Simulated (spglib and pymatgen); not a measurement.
# Nb2SnC structure problem

Nb2SnC: hexagonal, a = 3.2832 Å, b = 3.2832 Å, c = 13.7686 Å, α = 90.00°, β = 90.00°, γ = 120.00°.

**Question.** Give the spacings of the planes (1 1 -2) and (2 -1 0) and the angle between them.

**Answer.** d(1 1 -2) = 1.597 Å, d(2 -1 0) = 1.642 Å, angle between normals 60.9°; both lie in the zone [-2 -4 -3].

**Question.** Give the spacings of the planes (3 2 -1) and (331) and the angle between them.

**Answer.** d(3 2 -1) = 0.652 Å, d(331) = 0.547 Å, angle between normals 8.3°; both lie in the zone [5 -6 3].

**Question.** Give the spacings of the planes (223) and (221) and the angle between them.

**Answer.** d(223) = 0.808 Å, d(221) = 0.819 Å, angle between normals 6.7°; both lie in the zone [-1 1 0].

Coordinates from mp-5443 of the Materials Project (computed, not measured). By spglib and pymatgen, symprec 0.01 Å.
